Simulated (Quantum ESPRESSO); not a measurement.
```
GaKTl2F6
1.0
    0.00000     4.47337     4.47337
    4.47337     0.00000     4.47337
    4.47337     4.47337     0.00000
K Tl Ga F
1 2 1 6
Cartesian
  4.47337   4.47337   4.47337
  2.23668   2.23668   2.23668
  6.71005   6.71005   6.71005
  0.00000   0.00000   0.00000
  1.92722   4.47337   4.47337
  7.01951   4.47337   4.47336
  4.47337   1.92722   4.47337
  4.47337   7.01951   4.47337
  4.47337   4.47337   1.92722
  4.47337   4.47337   7.01951
```
Geometry: a computed entry of the Materials Project; it was not checked against measured cells. It is KTl2GaF6 in Fm-3m; whether this form has been observed was not checked. Stability against distortions was not tested.

A lattice sum over point charges, one formal value an element (K +1, Tl +1, Ga +3, F -1), with no Sternheimer factor, costs far less than a self-consistent run. Taken along the main axis of each site's self-consistent tensor, it gives:

```json
[
 {"site": "F (atoms 5, 6, 7, 8, 9, 10)", "V along that axis, point charges (a.u.)": "0.105"}
]
```

Problem. How do the values of PBE PAW (JTH datasets; density from pw.x of a modified build of Quantum ESPRESSO, gradients reconstructed from it by a script) compare?

Solution. 
```
site  Vzz, PAW (a.u.)  PAW over point charges
----  ---------------  ----------------------
F               0.807                     7.7
```
  Cores are frozen. Against all-electron runs on small test molecules, this scheme's |Vzz| missed by −6 to +4 % (−29 % in KF) on F.
